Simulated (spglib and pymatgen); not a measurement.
Space group P6₃/mmc (No. 194); a = 8.9040 Å, b = 8.9040 Å, c = 7.0732 Å, α = 90.00°, β = 90.00°, γ = 120.00°

| atom | site | symmetry | x | y | z |
|---|---|---|---|---|---|
| Ba | 6h | mm2 | 0.1709 | 0.3418 | 0.2500 |
| Ca | 2d | -6m2 | 0.6667 | 0.3333 | 0.2500 |

All Ba atoms are moved by 0.15 Å along [111], the rest is kept.

**Question.** Which space group has the crystal after this change?

**Answer.** Monoclinic, point group m (order 2, from 24), Pearson symbol mS16. (No energy is implied.) Sites in one of the equivalent settings:

Space group Cc (No. 9); a = 8.904 Å, b = 15.422 Å, c = 7.073 Å, α = β = γ = 90.00°

| atom | site | symmetry | x | y | z |
|---|---|---|---|---|---|
| Ba | 4a | 1 | 0.2695 | 0.0854 | 0.2632 |
| Ba | 4a | 1 | 0.2568 | 0.5854 | 0.2632 |
| Ba | 4a | 1 | 0.0132 | 0.1709 | 0.7632 |
| Ca | 4a | 1 | 0.0000 | 0.3333 | 0.2500 |

Coordinates from mp-1183374 of the Materials Project (computed, not measured). By spglib and pymatgen, symprec 0.01 Å.
